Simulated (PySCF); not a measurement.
Another site gives an ion 66917.02 eV lower (`O[SiH2]Br`) at the level CAM-B3LYP-D3(BJ)/def2-TZVPD (PySCF).

Excitations are Tamm–Dancoff values on a coarser integration grid.

Cartesian coordinates (Å):
```xyz
10

C     -1.4217    -0.4845     0.6445
O     -0.0282    -0.5466     0.4327
Si     0.8016     0.2962    -0.6946
O      2.3904     0.2528    -0.3241
H     -1.9593    -1.0586    -0.1141
H     -1.6391    -0.9130     1.6215
H     -1.7847     0.5471     0.6271
H      0.2666     1.6795    -0.7046
H      0.6953    -0.3100    -2.0337
H      2.6791     0.5370     0.5452
```
Charge 0, spin multiplicity 1.

Problem. Predict the S1 oscillator strength, S1–T1 gap (TDA), total energy, HOMO–LUMO gap, HOMO, S1 excitation (TDA), LUMO and T1 excitation (TDA) from CAM-B3LYP-D3(BJ)/def2-TZVPD in PySCF 2.14.0.

Solution. 
```json
{
 "S1 oscillator strength": "0.003",
 "S1–T1 gap (TDA)": "0.27 eV",
 "total_energy": "-481.7719 Ha",
 "HOMO–LUMO gap": "10.25 eV",
 "HOMO": "-9.64 eV",
 "S1 excitation (TDA)": "7.27 eV",
 "LUMO": "0.62 eV",
 "T1 excitation (TDA)": "7.00 eV"
}
```
